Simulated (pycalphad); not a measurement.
All values are pycalphad results on the COST 507 light-alloy database (1999) (1 atm), not direct measurements. These are 1990s assessments: newer ones move some temperatures and phases.

Q: How does the equilibrium phase assembly of Li-58.62Mg (wt.%) change on cooling from 877 °C to 77 °C?

A: 
```json
[
 {"T (°C)": "395.3", "phases above": "liquid", "phases below": "bcc + liquid"},
 {"T (°C)": "305.4", "phases above": "bcc + liquid", "phases below": "bcc"}
]
```
Changes were sought between steps of 40 K, so a narrower field can be missed.
